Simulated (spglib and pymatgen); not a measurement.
Space group P4/nmm, origin choice 1 (No. 129); a = b = 4.4920 Å, c = 8.2611 Å, α = β = γ = 90.00°

```tsv
atom	site	symmetry	x	y	z
Ce	2c	4mm	0.5000	0.0000	0.2415
Te	2c	4mm	0.0000	0.5000	0.3632
Cl	2a	-4m2	0.0000	0.0000	0.0000
```

In the conventional cell, repeated periodically, the Cl atom at (0.0000, 0.0000, 0.0000) of the first cell is replaced by Sc; no atom relaxes.

**Question.** Give the symmetry of the changed crystal and its independent sites.

**Answer.** Tetragonal, point group -42m (order 8, from 16), Pearson symbol tP6. (No energy is implied.) Sites in one of the equivalent settings:

Space group P-4m2 (No. 115); a = b = 4.4920 Å, c = 8.2611 Å, α = β = γ = 90.00°

```tsv
atom	site	symmetry	x	y	z
Ce	2g	2mm.	0.5000	0.0000	0.2415
Te	2g	2mm.	0.0000	0.5000	0.3632
Sc	1a	-4m2	0.0000	0.0000	0.0000
Cl	1b	-4m2	0.5000	0.5000	0.0000
```

Coordinates from mp-1018667 of the Materials Project (computed, not measured). Worked out with spglib and pymatgen to 0.01 Å.
